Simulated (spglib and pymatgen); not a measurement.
CsCr5Se8: monoclinic, a = 19.0427 Å, b = 3.6935 Å, c = 9.2312 Å, α = 90.00°, β = 104.69°, γ = 90.00°.

Question: Compute d for (-2 3 3) and (320) and their interplanar angle.

Answer: d(-2 3 3) = 1.143 Å, d(320) = 1.768 Å, angle between normals 28.2°; both lie in the zone [-6 9 -13].

Question: Compute d for (121) and (321) and their interplanar angle.

Answer: d(121) = 1.791 Å, d(321) = 1.711 Å, angle between normals 10.6°; both lie in the zone [0 1 -2].

Question: Compute d for (112) and (-2 1 2) and their interplanar angle.

Answer: d(112) = 2.746 Å, d(-2 1 2) = 2.852 Å, angle between normals 26.3°; both lie in the zone [0 -2 1].

Coordinates from mp-505149 of the Materials Project (computed, not measured). (spglib and pymatgen; tolerance 0.01 Å.)
